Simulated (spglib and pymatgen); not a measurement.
A powder of LaAu₃ is hexagonal.

Simulated powder pattern, Cu Kα, λ = 1.54184 Å (kinematic, ideal powder, no thermal factors, no anomalous dispersion; the 18 strongest lines at most, above 1 %, up to 2θ = 90°):

```json
[
 {"2θ (°)": "15.31", "I/Imax (%)": "10"},
 {"2θ (°)": "30.91", "I/Imax (%)": "25"},
 {"2θ (°)": "36.47", "I/Imax (%)": "100"},
 {"2θ (°)": "38.30", "I/Imax (%)": "21"},
 {"2θ (°)": "41.28", "I/Imax (%)": "2.0"},
 {"2θ (°)": "45.76", "I/Imax (%)": "4.5"},
 {"2θ (°)": "50.00", "I/Imax (%)": "14"},
 {"2θ (°)": "51.20", "I/Imax (%)": "5.4"},
 {"2θ (°)": "54.98", "I/Imax (%)": "18"},
 {"2θ (°)": "64.41", "I/Imax (%)": "2.8"},
 {"2θ (°)": "67.79", "I/Imax (%)": "13"},
 {"2θ (°)": "68.06", "I/Imax (%)": "17"},
 {"2θ (°)": "68.98", "I/Imax (%)": "19"},
 {"2θ (°)": "71.01", "I/Imax (%)": "3.3"},
 {"2θ (°)": "77.49", "I/Imax (%)": "3.4"},
 {"2θ (°)": "78.43", "I/Imax (%)": "2.6"},
 {"2θ (°)": "82.01", "I/Imax (%)": "2.4"},
 {"2θ (°)": "83.68", "I/Imax (%)": "4.4"}
]
```

Task: What lattice and cell parameters give these lines?

Result: Centring P, a = b = 6.6809 Å, c = 4.7000 Å, α = β = 90.00°, γ = 120.00°. Lines: 15.31° (1 0 -1 0), 30.91° (2 0 -2 0), 36.47° (2 0 -2 1), 38.30° (0002), 41.28° (2 1 -3 0), 45.76° (2 1 -3 1), 50.00° (2 0 -2 2), 51.20° (3 0 -3 1), 54.98° (2 2 -4 0), 64.41° (4 0 -4 0), 67.79° (4 0 -4 1), 68.06° (2 0 -2 3), 68.98° (2 2 -4 2), 71.01° (3 2 -5 0), 77.49° (4 0 -4 2), 78.43° (4 1 -5 1), 82.01° (0004), 83.68° (3 2 -5 2). The structure behind the pattern has space group P6₃/mmc (No. 194); the lines alone need not fix it.

Structure: Materials Project mp-864901, relaxed with DFT. (spglib and pymatgen; tolerance 0.01 Å.)
